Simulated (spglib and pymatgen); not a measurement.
K$_{2}$Li$_{3}$CoO$_{4}$ structure problem

Space group P2₁/c (No. 14); a = 5.5739 Å, b = 8.8487 Å, c = 11.0194 Å, α = γ = 90.00°, β = 111.28°

```csv
atom,site,symmetry,x,y,z
K,4e,1,0.2933,0.0077,0.1385
K,4e,1,0.2825,0.2725,0.3923
Li,4e,1,0.6252,0.2645,0.1986
Li,4e,1,0.3683,0.4968,0.0679
Li,4e,1,0.0940,0.5339,0.2023
Co,4e,1,0.9057,0.2866,0.0639
O,4e,1,0.2362,0.6916,0.1201
O,4e,1,0.2510,0.3274,0.1441
O,4e,1,0.7437,0.4499,0.1234
O,4e,1,0.7775,0.1096,0.1117
```

Compute the powder pattern for neutron radiation (λ = 1.5401 Å).

Simulated powder pattern, neutron, λ = 1.5401 Å (kinematic, ideal powder, no thermal factors, coherent scattering alone; the 30 strongest lines at most, above 1 %, up to 2θ = 90°):

```
2θ (°)  d (Å)  I/Imax (%)             hkl
------  -----  ----------  --------------
21.85   4.064          26  (-1 1 2)+(021)
34.45   2.600          69        (-1 3 1)
34.50   2.597          95           (200)
34.91   2.567         100           (004)
34.94   2.565          23           (130)
35.05   2.558          55           (032)
35.10   2.554          22           (122)
37.60   2.390          56           (131)
39.35   2.287          87        (-2 0 4)
39.92   2.256          31        (-1 3 3)
44.98   2.013          28        (-2 3 2)
45.23   2.003          16        (-1 3 4)
47.93   1.896          27           (133)
51.74   1.765          20        (-1 3 5)
54.67   1.677          26           (232)
59.00   1.564          25           (204)
59.20   1.559          21        (-3 3 3)
61.54   1.505          18        (-2 3 6)
62.76   1.479          24           (135)
65.44   1.425          22        (-1 6 1)
65.90   1.416          16           (331)
66.54   1.404          30        (-1 6 2)
67.98   1.377          24        (-4 0 4)
68.74   1.364          20        (-2 0 8)
70.52   1.334          17           (162)
72.75   1.298          28           (400)
73.74   1.283          24           (008)
83.63   1.155          27        (-3 6 2)
84.11   1.150          25        (-1 6 6)
87.20   1.117          21           (165)
```

Coordinates from mp-757868 of the Materials Project (computed, not measured). By spglib and pymatgen, symprec 0.01 Å.
